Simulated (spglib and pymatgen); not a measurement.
## HoBrO in R-3m

Space group R-3m, hexagonal axes (No. 166); a = b = 3.8020 Å, c = 29.9758 Å, α = β = 90.00°, γ = 120.00°

| atom | site | symmetry | x | y | z |
|---|---|---|---|---|---|
| Ho | 6c | 3m | 0.0000 | 0.0000 | 0.1198 |
| Br | 6c | 3m | 0.0000 | 0.0000 | 0.3892 |
| O | 6c | 3m | 0.0000 | 0.0000 | 0.1948 |

Q: Do the factor-group analysis of the Γ-point phonons.

A: Point group -3m, 6 atoms in the primitive cell, 18 modes. Γ = 3A1g + 3Eg + 3A2u + 3Eu. Acoustic: A2u + Eu. IR active: 2A2u + 2Eu. Raman active: 3A1g + 3Eg. Silent: none. (Labels as in phonopy's character tables, standard setting.)

Structure: Materials Project mp-755565, relaxed with DFT. By spglib and pymatgen, symprec 0.01 Å.
